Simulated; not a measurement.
# Photoemission of amorphous SiCO, part 3 of 7

Aim: make a small model of amorphous SiCO and see how disorder spreads its core levels and valence spectrum.

DFT, LDA, plane-wave PAW, default files, scalar-relativistic.

So far. Step 3 (Dynamics at 3500 K): Beyond half the shortest lattice vector, 4.2 Å, g(r) counts periodic images.

### 4. Dynamics at 1925 K

A short run with the thermostat set to 1925 K, starting from rest and too brief to equilibrate, lets it settle further; the cutoff and mesh are cut down, since only a plausible structure is wanted.

Contents of input.yaml:

```yaml
crystal:
  lattice:
    - [8.400328157, 0.0, 0.0]
    - [0.0, 8.400328157, 0.0]
    - [0.0, 0.0, 8.400328157]
  atoms:
    - { symbol: Si, position: [0.4035427904, 0.3700729184, 0.2834276372] }
    - { symbol: Si, position: [0.4474888427, 0.9749287508, 0.4531677055] }
    - { symbol: Si, position: [0.6366621869, 0.4619480263, 0.6998576888] }
    - { symbol: Si, position: [0.2060146131, 0.0746993395, 0.8574806341] }
    - { symbol: Si, position: [0.9032848771, -0.1341285498, 0.2260454207] }
    - { symbol: Si, position: [0.1050354814, 0.0693571653, 0.5252079337] }
    - { symbol: Si, position: [0.6356552477, 0.593273777, 0.0311511839] }
    - { symbol: Si, position: [0.9619190857, 0.4605182576, 0.5714896008] }
    - { symbol: Si, position: [0.3237840442, 0.3154725386, 0.9294108642] }
    - { symbol: Si, position: [0.6187592883, 0.8769366967, 0.9506362945] }
    - { symbol: Si, position: [0.6112103592, 0.7753971715, 0.5627068592] }
    - { symbol: Si, position: [0.885023053, 0.7097707109, 0.4400549008] }
    - { symbol: Si, position: [0.2918469329, 0.8037912689, 0.8174304359] }
    - { symbol: Si, position: [0.9216431279, 0.7396407315, 0.0063685726] }
    - { symbol: O, position: [0.4928251858, 0.521907451, 0.4536347268] }
    - { symbol: O, position: [0.2342237426, 0.8232763188, 0.1556208659] }
    - { symbol: O, position: [0.1998194802, 0.6713909424, 0.6998745185] }
    - { symbol: O, position: [0.2406069046, 0.9983035584, 0.4330173697] }
    - { symbol: O, position: [0.2034240187, 0.1719016425, 0.1672678219] }
    - { symbol: O, position: [0.9990952549, 0.0394250682, 1.1226100832] }
    - { symbol: O, position: [0.1195906818, 0.5681551163, 0.1396865775] }
    - { symbol: O, position: [0.8234971749, 0.5541586228, 0.9689136112] }
    - { symbol: O, position: [0.5666469647, 0.4896818963, 0.1828215607] }
    - { symbol: O, position: [0.8200398774, 0.8042185168, 0.8650494572] }
    - { symbol: O, position: [0.4739527862, 0.123858569, 0.5692538517] }
    - { symbol: O, position: [0.8088784639, 0.3911977633, 0.6652053406] }
    - { symbol: O, position: [0.5333934007, 0.9655747117, 0.2656871083] }
    - { symbol: O, position: [-0.0340701422, 0.2752820252, 0.2961383039] }
    - { symbol: C, position: [0.4419600101, 0.5120178153, 0.8469024463] }
    - { symbol: C, position: [0.4989616463, 0.6790458624, 0.8881193005] }
    - { symbol: C, position: [0.5148400525, 0.8274693394, 0.7811684444] }
    - { symbol: C, position: [0.9349635544, -0.1140071219, 0.4523384332] }
    - { symbol: C, position: [0.6597864393, 0.9444729729, 0.1905818856] }
    - { symbol: C, position: [0.0277232834, 0.2624161821, 0.429652025] }
    - { symbol: C, position: [0.4334852326, 0.2635336685, 0.4887241177] }
    - { symbol: C, position: [0.1395594335, 0.7226740792, 0.0814175933] }
    - { symbol: C, position: [0.1260026044, 0.0920756329, 0.0662312404] }
    - { symbol: C, position: [0.4945422034, 0.4015639166, 0.5605475438] }
    - { symbol: C, position: [0.1575168648, 0.6076400207, 0.4314394701] }
    - { symbol: C, position: [0.3089987978, 0.2903631777, 0.1452861056] }
    - { symbol: C, position: [0.1979043285, 0.5913636642, 0.2817875025] }
    - { symbol: C, position: [0.1157124029, 0.6154451304, 0.5923801522] }
kpoints:
  mp_grid: { grid: [1, 1, 1] }
scf:
  occupations: { method: fermi_dirac, width: 0.1 }
  n_extra_bands: 27
hamiltonian:
  xc: lda
  pseudopotentials: { kind: paw }
output:
  forces: true
basis:
  ecutwfc: 320
md:
  timestep: 1.5
  n_steps: 120
  ensemble: nvt_langevin
  temperature: 1925
  seed: 2
```

Run with:

```console
> dft run input.yaml --threads 8 --pin off --max-ram 40960MiB --backend cuda --events-out ev --progress --plain --runs-dir out
```

Numbers of over 12 decimals in the logs are rounded to 6 here.

The program printed:

```text
[...]
Crystal: 42 atoms, lattice volume = 592.773 Å³
Basis set: ecut = 320 eV, 7809 PW (Γ)
Bands: 125, of which v1, the nominal top of the filled ones, is band 98 counted from 1 (97 counted from 0)
Symmetry: 1 space group operations
k-points: 1
[...]
SCF iter   1: F=—  HF=-19653.067076 eV  |F-HF|=—  |Δ(HF+E_count)|=         —  Δρ=1.92e-2  dr2=2.38e0  ethr=1.77e-3  ⟨swp⟩=8.0  Hψ=664  notcnv=0  defer=2
[...]
SCF iter   2: F=—  HF=-19652.975750 eV  |F-HF|=—  |Δ(HF+E_count)|=   9.13e-2  Δρ=1.74e-2  dr2=2.04e0  ethr=1.21e-3  ⟨swp⟩=3.0  Hψ=288  notcnv=0  defer=2
[...]
SCF iter  10: F=-19652.505933 eV  HF=-19652.505933 eV  |F-HF|=1.49e-8  |Δ(HF+E_count)|=   1.84e-8  Δρ=1.88e-6  dr2=2.27e-8  ethr=2.14e-11  ⟨swp⟩=5.0  Hψ=421  notcnv=0
SCF 1 converged in 10 iterations: F = -19652.505933 eV  dr2 = 2.27e-8
[...]
md step     0: t =     0.00 fs  T =     0.0 K  F+E_penalty+E_count = -19652.50593280 eV  E_kin = 0.000000 eV  (10 SCF iters)
[...]
SCF 2 converged in 8 iterations: F = -19653.090614 eV  dr2 = 1.35e-8
[...]
SCF 4 converged in 9 iterations: F = -19656.257110 eV  dr2 = 8.17e-9
[...]
SCF 6 converged in 7 iterations: F = -19659.119444 eV  dr2 = 2.03e-8
[...]
SCF 8 converged in 7 iterations: F = -19660.504273 eV  dr2 = 1.87e-8
[...]
SCF 10 converged in 7 iterations: F = -19660.827435 eV  dr2 = 9.93e-9
[...]
SCF 12 converged in 7 iterations: F = -19660.464092 eV  dr2 = 1.01e-8
[...]
SCF 14 converged in 7 iterations: F = -19659.906278 eV  dr2 = 1.16e-8
[...]
SCF 16 converged in 7 iterations: F = -19659.630039 eV  dr2 = 1.92e-8
[...]
SCF 18 converged in 7 iterations: F = -19659.428356 eV  dr2 = 1.54e-8
[...]
SCF 20 converged in 7 iterations: F = -19659.366625 eV  dr2 = 2.88e-8
[...]
SCF 22 converged in 7 iterations: F = -19659.775924 eV  dr2 = 2.72e-8
[...]
SCF 24 converged in 8 iterations: F = -19660.567980 eV  dr2 = 3.97e-9
[...]
SCF 26 converged in 8 iterations: F = -19661.307530 eV  dr2 = 6.26e-9
[...]
SCF 28 converged in 8 iterations: F = -19661.483821 eV  dr2 = 3.00e-8
[...]
SCF 30 converged in 9 iterations: F = -19660.853677 eV  dr2 = 3.00e-8
[...]
SCF 32 converged in 8 iterations: F = -19659.975486 eV  dr2 = 3.95e-8
md step    31: t =    46.50 fs  T =  1694.1 K  F+E_penalty+E_count = -19659.97548555 eV  E_kin = 9.197398 eV  (8 SCF iters)
[...]
SCF 33 converged in 9 iterations: F = -19659.558003 eV  dr2 = 1.78e-8
md step    32: t =    48.00 fs  T =  1683.0 K  F+E_penalty+E_count = -19659.55800293 eV  E_kin = 9.136610 eV  (9 SCF iters)
[... from here on, the SCF cycles and remarks between the steps are left out ...]
md step    33: t =    49.50 fs  T =  1733.5 K  F+E_penalty+E_count = -19659.18681584 eV  E_kin = 9.411078 eV  (8 SCF iters)
md step    34: t =    51.00 fs  T =  1634.6 K  F+E_penalty+E_count = -19658.87665846 eV  E_kin = 8.873914 eV  (8 SCF iters)
md step    35: t =    52.50 fs  T =  1660.8 K  F+E_penalty+E_count = -19658.71520042 eV  E_kin = 9.016145 eV  (9 SCF iters)
md step    36: t =    54.00 fs  T =  1634.6 K  F+E_penalty+E_count = -19658.66389946 eV  E_kin = 8.874087 eV  (9 SCF iters)
md step    37: t =    55.50 fs  T =  1592.3 K  F+E_penalty+E_count = -19658.61173227 eV  E_kin = 8.644629 eV  (9 SCF iters)
md step    38: t =    57.00 fs  T =  1686.7 K  F+E_penalty+E_count = -19658.61649964 eV  E_kin = 9.157201 eV  (10 SCF iters)
md step    39: t =    58.50 fs  T =  1828.4 K  F+E_penalty+E_count = -19658.70890823 eV  E_kin = 9.926294 eV  (9 SCF iters)
md step    40: t =    60.00 fs  T =  1796.9 K  F+E_penalty+E_count = -19658.89297717 eV  E_kin = 9.754978 eV  (12 SCF iters)
md step    41: t =    61.50 fs  T =  1938.1 K  F+E_penalty+E_count = -19659.24081086 eV  E_kin = 10.521700 eV  (8 SCF iters)
md step    42: t =    63.00 fs  T =  1996.4 K  F+E_penalty+E_count = -19659.72217020 eV  E_kin = 10.838173 eV  (8 SCF iters)
md step    43: t =    64.50 fs  T =  2152.7 K  F+E_penalty+E_count = -19660.17445796 eV  E_kin = 11.686794 eV  (9 SCF iters)
md step    44: t =    66.00 fs  T =  2087.7 K  F+E_penalty+E_count = -19660.45363932 eV  E_kin = 11.334185 eV  (9 SCF iters)
md step    45: t =    67.50 fs  T =  2087.5 K  F+E_penalty+E_count = -19660.58397886 eV  E_kin = 11.333027 eV  (9 SCF iters)
md step    46: t =    69.00 fs  T =  2057.3 K  F+E_penalty+E_count = -19660.56570710 eV  E_kin = 11.169163 eV  (10 SCF iters)
md step    47: t =    70.50 fs  T =  2087.8 K  F+E_penalty+E_count = -19660.39331355 eV  E_kin = 11.334636 eV  (8 SCF iters)
md step    48: t =    72.00 fs  T =  2010.2 K  F+E_penalty+E_count = -19660.09132067 eV  E_kin = 10.913283 eV  (8 SCF iters)
md step    49: t =    73.50 fs  T =  1945.3 K  F+E_penalty+E_count = -19659.81172476 eV  E_kin = 10.560920 eV  (9 SCF iters)
md step    50: t =    75.00 fs  T =  1858.9 K  F+E_penalty+E_count = -19659.74615056 eV  E_kin = 10.092023 eV  (12 SCF iters)
md step    51: t =    76.50 fs  T =  1883.5 K  F+E_penalty+E_count = -19660.00758593 eV  E_kin = 10.225316 eV  (10 SCF iters)
[...]
SCF iter   1: F=—  HF=-19660.455113 eV  |F-HF|=—  |Δ(HF+E_count)|=         —  Δρ=1.14e-3  dr2=5.69e-3  ethr=5.76e-5  ⟨swp⟩=5.0  Hψ=302  notcnv=0  defer=8
[...]
SCF iter  10: F=-19660.453265 eV  HF=-19660.453265 eV  |F-HF|=6.44e-9  |Δ(HF+E_count)|=   6.76e-9  Δρ=1.08e-6  dr2=8.05e-9  ethr=2.14e-11  ⟨swp⟩=4.0  Hψ=403  notcnv=0
SCF 53 converged in 10 iterations: F = -19660.453265 eV  dr2 = 8.05e-9
md step    52: t =    78.00 fs  T =  1944.7 K  F+E_penalty+E_count = -19660.45326458 eV  E_kin = 10.557594 eV  (10 SCF iters)
[...]
SCF iter   1: F=—  HF=-19660.802555 eV  |F-HF|=—  |Δ(HF+E_count)|=         —  Δρ=1.17e-3  dr2=5.27e-3  ethr=2.90e-5  ⟨swp⟩=8.0  Hψ=362  notcnv=0  defer=8
[...]
SCF iter   2: F=—  HF=-19660.801857 eV  |F-HF|=—  |Δ(HF+E_count)|=   6.98e-4  Δρ=4.57e-4  dr2=1.47e-3  ethr=2.69e-6  ⟨swp⟩=2.0  Hψ=241  notcnv=0  defer=8
[...]
SCF iter   6: F=—  HF=-19660.800977 eV  |F-HF
```

Run time: 23 s. Hardware: 1 × NVIDIA GB200 with 8 threads of Arm Neoverse V2, shared host; peak memory 1 GiB; 46 s of CPU time.

Rows from the run:

```tsv
time (fs)	T (K)	potential (meV/atom)
0.0	0	0.0
12.0	1628	-197.0
24.0	1506	-167.9
36.0	1867	-201.2
48.0	1683	-167.9
60.0	1797	-152.1
72.0	2010	-180.6
84.0	1877	-197.9
96.0	2245	-223.9
108.0	1959	-222.9
120.0	1842	-206.8
132.0	1706	-191.7
144.0	1829	-202.9
156.0	2039	-249.7
168.0	2131	-255.3
180.0	1714	-224.3
```

Mean square displacement at the end: Si 0.44 Å², O 0.70 Å², C 0.99 Å².

The pair distribution g(r) has structure finer than the step of the table below, so its rows give means over 0.25 Å, whole bins alone (the curve runs from 0.0368 to 5.84 Å). Peaks (Å: height): Si–Si 2.462: 1.75, 2.977: 2.22, 3.197: 1.44, 3.785: 1.54; Si–O 1.654: 6.58, 2.903: 1.31, 4.079: 1.57, 5.476: 1.57; Si–C 1.801: 4.29, 2.903: 1.36, 3.491: 1.44, 3.859: 1.57; O–O 2.683: 1.71, 3.271: 1.53, 3.785: 1.89, 5.255: 1.66; O–C 1.286: 6.68, 3.050: 2.24, 4.153: 1.83, 5.255: 1.45.

From the last frames. Pair distribution g(r) against r; means over each step:

```tsv
r (Å)	Si–Si	Si–O	Si–C	O–O	O–C
0.75	0	0	0	0	0
1.00	0	0	0	0	0.245
1.25	0	0	0	0	3.86
1.50	0	1.64	0.0401	0	1.42
1.75	0	3.25	2.43	0	0.0283
2.00	0.186	0.242	2.66	0.0105	0.0158
2.25	0.859	0	0.572	0.606	0.289
2.50	1.14	0.474	0.263	0.934	0.502
2.75	0.494	1.20	0.856	1.49	1.30
3.00	1.27	0.941	1.07	1.05	1.79
3.25	1.18	0.791	0.680	1.10	1.36
3.50	0.934	0.968	0.987	1.01	1.05
3.75	1.06	1.20	1.21	1.38	0.811
4.00	0.929	1.25	1.18	0.864	1.03
4.25	0.848	1.16	1.11	1.02	1.38
4.50	0.876	0.924	0.935	0.475	0.774
4.75	0.898	1.18	0.963	0.756	0.712
5.00	1.23	0.861	1.02	0.996	0.592
5.25	1.11	0.961	0.889	1.32	1.28
5.50	1.24	1.32	0.957	0.923	1.15
```

Beyond half the shortest lattice vector, 4.2 Å, g(r) counts periodic images.

Numbers from this step:

```
free energy             : -19661.9277 eV
energy at zero smearing : -19661.7912 eV
smearing term TS        : 0.2731 eV
Fermi energy            : 5.157 eV
gap by band count       : 0.2179 eV
```

(Part 3 of 7 ends here.)

[Logs are printed without paths, hosts, clocks, repeated set-up lines and the standing remarks that a program may print on its own settings, such as how far it seeks lower states.]

[Hosts, paths, dates, database ids (printed as entryN), source tags and the programs' standing remarks are cut or masked in the printed files.]

[Maps of the electrostatic potential energy from the program leave out the sawtooth potential of an applied field or a dipole correction, so their vacuum need not be flat; work functions include it.]
